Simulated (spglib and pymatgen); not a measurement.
## BaHI in P4/nmm

Space group P4/nmm, origin choice 1 (No. 129); a = b = 4.776 Å, c = 7.800 Å, α = β = γ = 90.00°

| atom | site | symmetry | x | y | z |
|---|---|---|---|---|---|
| Ba | 2c | 4mm | 0.0000 | 0.5000 | 0.1731 |
| H | 2a | -4m2 | 0.0000 | 0.0000 | 0.0000 |
| I | 2c | 4mm | 0.5000 | 0.0000 | 0.3404 |

Task: What layers does a cut along (101) meet, and what is the surface unit cell?

Result: Surface mesh 4.776 Å × 9.146 Å, angle 90.0°, area 43.68 Å². The stacking repeats (up to a lateral shift) every 4.073 Å. Layers (atoms within 0.1 Å grouped), per mesh:

```tsv
layer	height (Å)	atoms	gap to next (Å)
1	0.00	I	0.65
2	0.65	H	0.71
3	1.35	Ba	0.63
4	1.98	Ba	0.71
5	2.69	H	0.65
6	3.34	I	0.74
```

Coordinates from mp-23862 of the Materials Project (computed, not measured). Worked out with spglib and pymatgen to 0.01 Å.
